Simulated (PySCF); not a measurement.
Gas-phase reaction: 3 GeHCl₃ ⇌ GeH₂ + HCl + 2 GeCl₄

Energies from PySCF (xtb for GFN2), thermal terms from the rigid-rotor harmonic-oscillator model, ideal gas at 1 bar. † marks an energy on the PBE0/def2-TZVP geometry and frequencies; other levels use their own. MP2 and CCSD(T) freeze the core. All species are closed-shell singlets. B3LYP is the form with VWN-RPA correlation. Ge: all electrons, no relativistic terms. GeH₂: computed as isolated molecules; such fragments, hydroxides, amides, oligomers or adducts are transient or little studied in the gas. MP2 isn't extrapolated to the basis-set limit. CCSD(T) isn't extrapolated to the basis-set limit.

```
level                ΔH°(298 K), kJ
-------------------  --------------
B3LYP/def2-TZVP†                232
CCSD(T)/def2-TZVPP†      (withheld)
GFN2-xTB                 (withheld)
M06-2X/def2-TZVP†               256
MP2/def2-SVP†                   249
PBE/def2-SVP                    246
PBE/def2-TZVP†           (withheld)
PBE0/def2-TZVP                  255
ωB97M-V/def2-TZVP†       (withheld)
```

Question: What belongs in the gaps?

Answer: 
- CCSD(T)/def2-TZVPP†, ΔH°(298 K), kJ: 245
- GFN2-xTB, ΔH°(298 K), kJ: 211
- PBE/def2-TZVP†, ΔH°(298 K), kJ: 242
- ωB97M-V/def2-TZVP†, ΔH°(298 K), kJ: 241
